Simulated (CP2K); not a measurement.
Input and output of a self-consistent single point for CsI (Pm-3m, 2 atoms in the cell) (CP2K).

Method: PBE, GPW, DZVP-MOLOPT-SR-GTH basis, GTH-PBE potentials (GTH_POTENTIALS) (CP2K).

The change in words: lattice scaled by 0.98. Reference geometry:
```
CsI
1.0
    4.57000     0.00000     0.00000
    0.00000     4.57000     0.00000
    0.00000     0.00000     4.57000
Cs I
1 1
Direct
  0.00000   0.00000   0.00000
  0.50000   0.50000   0.50000
```

Reference input (self-consistent single point, DFT PBE, GPW, DZVP-MOLOPT-SR-GTH basis, GTH-PBE potentials (GTH_POTENTIALS)): CUTOFF = 500 Ry; REL_CUTOFF = 60 Ry; SMEAR/METHOD = FERMI_DIRAC; ELECTRONIC_TEMPERATURE = 116.05 K; KPOINTS/SCHEME = MONKHORST-PACK 4 4 4; GAMMA_CENTERED = T; XC_FUNCTIONAL = PBE; Cs/BASIS_SET = DZVP-MOLOPT-SR-GTH; Cs/POTENTIAL = GTH-PBE-q9; I/BASIS_SET = DZVP-MOLOPT-SR-GTH; I/POTENTIAL = GTH-PBE-q7; METHOD = GPW. This run's input differs from it in these lines:

```diff
@@ -64,5 +64,5 @@
     &CELL
-      A 4.57000000 0.00000000 0.00000000
-      B 0.00000000 4.57000000 0.00000000
-      C 0.00000000 0.00000000 4.57000000
+      A 4.47860000 0.00000000 0.00000000
+      B 0.00000000 4.47860000 0.00000000
+      C 0.00000000 0.00000000 4.47860000
       PERIODIC XYZ
@@ -71,3 +71,3 @@
       Cs       0.00000000     0.00000000     0.00000000
-      I        2.28500000     2.28500000     2.28500000
+      I        2.23930000     2.23930000     2.23930000
     &END COORD
```

Output (repeated stretches shortened):

```
 SCF WAVEFUNCTION OPTIMIZATION

  Step     Update method      Time    Convergence         Total energy    Change
     1 NoMix/Diag. 0.20E+00      -     2.06754343       -31.8024461164 -3.18E+01
     2 Broy./Diag. 0.20E+00      -     0.01197623       -31.6093163519  1.93E-01
     3 Broy./Diag. 0.20E+00      -     0.07980182       -31.6630148096 -5.37E-02
     4 Broy./Diag. 0.20E+00      -     0.01155255       -31.7383034867 -7.53E-02
     5 Broy./Diag. 0.20E+00      -     0.01468762       -31.7305869176  7.72E-03
     6 Broy./Diag. 0.20E+00      -     0.00161999       -31.7230625923  7.52E-03
   [... 2 lines left out ...]
     9 Broy./Diag. 0.20E+00      -     0.00033061       -31.7163135876  6.41E-04
    10 Broy./Diag. 0.20E+00      -     0.00002207       -31.7161824936  1.31E-04
    11 Broy./Diag. 0.20E+00      -     0.00004783       -31.7161948323 -1.23E-05
    12 Broy./Diag. 0.20E+00      -     0.00000098       -31.7161923673  2.46E-06
  *** SCF run converged in    12 steps ***

  Overlap energy of the core charge distribution:               0.00000000000000
  Self energy of the core charge distribution:                -66.99751304629606
  Core Hamiltonian energy:                                     13.26916417690395
  Hartree energy:                                              27.53495564808225
  Exchange-correlation energy:                                 -5.52279914601163
  Electronic entropic energy:                                  -0.00000000000000
  Fermi energy:                                                 0.15090560700893

  Total energy:                                               -31.71619236732150
  Total energy (extrapolated to T->0):                        -31.71619236732150

                     Mulliken Population Analysis

   [... lines left out ...]

 STRESS| Analytical stress tensor [bar]
 STRESS|                        x                   y                   z
 STRESS|      x        1.88545530284E+04   1.06709454842E-05   1.06711336030E-05
 STRESS|      y        1.06709454842E-05   1.88545530284E+04   1.06712143737E-05
 STRESS|      z        1.06711336030E-05   1.06712143737E-05   1.88544033322E+04
 STRESS| 1/3 Trace                                             1.88545031297E+04
```

The run converged in 12 iterations. Against the reference run the free energy goes up by 23.7 meV/atom, the pressure goes from 0.87 to 1.89 GPa and the gap on the mesh goes from 3.848 to 4.067 eV.

The starting cell has typed, rounded lattice constants, without a prior relaxation at this level. For this run, on top of that: lattice scaled by 0.98. Spin-orbit coupling is off. Values carry the incompleteness of an atom-centred basis.
